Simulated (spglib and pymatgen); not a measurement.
Space group Cmcm (No. 63); a = 4.2463 Å, b = 16.6664 Å, c = 4.1888 Å, α = 90.00°, β = 90.00°, γ = 90.00°

```csv
atom,site,symmetry,x,y,z
Nd,4c,m2m,0.0000,0.1083,0.7500
Ni,4c,m2m,0.0000,0.6824,0.2500
Ge,4c,m2m,0.0000,0.2503,0.2500
Ge,4c,m2m,0.0000,0.5431,0.2500
```

Describe the stacking of atomic layers parallel to (001) and the surface mesh of an ideal cut.

Surface mesh 4.246 Å × 8.599 Å, angle 104.3°, area 35.39 Å². The stacking repeats (up to a lateral shift) every 4.189 Å. Layers (atoms within 0.1 Å grouped), per mesh:

```json
[
 {"layer": "1", "height (Å)": "0.00", "atoms": "Ge2 Nd Ni", "gap to next (Å)": "2.09"},
 {"layer": "2", "height (Å)": "2.09", "atoms": "Ge2 Nd Ni", "gap to next (Å)": "2.09"}
]
```

The structure is the DFT-relaxed one (GGA, GGA+U or r2SCAN) of Materials Project entry mp-5215. Worked out with spglib and pymatgen to 0.01 Å.
